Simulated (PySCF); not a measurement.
Gas-phase reaction: 3 H3SiCCH + 6 H = 3 CH3SiH2 + C3H3 (propargyl)

Method: PySCF energies (xtb for GFN2) plus ideal-gas RRHO corrections (1 bar). † marks an energy on the PBE0/def2-TZVP geometry and frequencies; other levels use their own. CCSD(T) freezes the core. 6-31G* has spherical d functions here. Open shells (unrestricted): H (multiplicity 2), CH3SiH2 (multiplicity 2), C3H3 (propargyl) (multiplicity 2); the rest are closed-shell singlets. GFN2 has no spin-polarisation term. B3LYP is the form with VWN-RPA correlation. CH3SiH2: computed as isolated molecules; such fragments, hydroxides, amides, oligomers or adducts are transient or little studied in the gas. CCSD(T) isn't extrapolated to the basis-set limit; its ΔH°(298 K) is -1206.1 kJ in def2-SVP and -1227.1 kJ in def2-TZVPP. The harmonic model lacks anharmonicity and excited electronic states, which grow with temperature; levels with a mode under 35 cm⁻¹ are left out. Internal rotation in CH3SiH2 is treated as a harmonic vibration of one conformer, which makes the entropy rough. Warning, large T1 diagnostic: C3H3 (propargyl) (CCSD(T)/def2-SVP†). Warning, spin contamination: C3H3 (propargyl) (CCSD(T)/def2-SVP†, HF/def2-TZVP†).

ΔH° and ΔS° at 298 K: B3LYP/6-31G* -1323 kJ, -433 J/K; BLYP/def2-TZVP† -1235 kJ, -435 J/K; CCSD(T)/def2-SVP† -1206 kJ, -435 J/K; GFN2-xTB -1367 kJ, -439 J/K; HF/def2-TZVP† -1067 kJ, -435 J/K.

Task: With the heat capacities included, give log10 K (1 bar) at 500, 600, 1200, 2000, 2500 K from B3LYP/6-31G*, BLYP/def2-TZVP†, CCSD(T)/def2-SVP†, GFN2-xTB, HF/def2-TZVP†.

Result: 
```tsv
T (K)	B3LYP/6-31G*	BLYP/def2-TZVP†	CCSD(T)/def2-SVP†	GFN2-xTB	HF/def2-TZVP†
500	115.1	105.8	102.7	119.3	88.2
600	91.7	83.9	81.4	95.1	69.3
1200	32.4	28.5	27.2	33.7	21.2
2000	8.2	5.9	5.1	8.7	1.5
2500	0.9	-1.0	-1.6	1.1	-4.5
```
